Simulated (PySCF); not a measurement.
Gas-phase reaction: 2 Ge2O2 + 6 HCl → Ge(OH)4 + 2 GeCl3 + GeH2

Computed with PySCF and rigid-rotor harmonic-oscillator thermochemistry at 1 bar. † marks an energy on the PBE0/def2-TZVP geometry and frequencies. Open shells (unrestricted): GeCl3 (multiplicity 2); the rest are closed-shell singlets. B3LYP is the form with VWN-RPA correlation. Ge: all electrons, no relativistic terms. Ge2O2, Ge(OH)4, GeCl3, GeH2: computed as isolated molecules; such fragments, hydroxides, amides, oligomers or adducts are transient or little studied in the gas. The harmonic model lacks anharmonicity and excited electronic states, which grow with temperature; levels with a mode under 35 cm⁻¹ are left out. Internal rotation in Ge(OH)4 is treated as a harmonic vibration of one conformer, which makes the entropy rough.

```json
[
 {"level": "B3LYP/def2-TZVP†", "ΔE electronic, kJ": "-161", "ΔH°(298 K), kJ": "-122", "ΔS°(298 K), J/K": "-471", "ΔG°(1400 K), kJ": "514"},
 {"level": "M06-2X/def2-TZVP†", "ΔE electronic, kJ": "-280", "ΔH°(298 K), kJ": "-241", "ΔS°(298 K), J/K": "-471", "ΔG°(1400 K), kJ": "395"},
 {"level": "PBE/def2-TZVP†", "ΔE electronic, kJ": "-185", "ΔH°(298 K), kJ": "-146", "ΔS°(298 K), J/K": "-471", "ΔG°(1400 K), kJ": "490"},
 {"level": "LDA/def2-TZVP†", "ΔE electronic, kJ": "-255", "ΔH°(298 K), kJ": "-216", "ΔS°(298 K), J/K": "-471", "ΔG°(1400 K), kJ": "420"},
 {"level": "ωB97X-V/def2-TZVP†", "ΔE electronic, kJ": "-217", "ΔH°(298 K), kJ": "-178", "ΔS°(298 K), J/K": "-471", "ΔG°(1400 K), kJ": "458"}
]
```
ΔH° is lowest at M06-2X/def2-TZVP† and highest at B3LYP/def2-TZVP†. No reference value is set beside these.
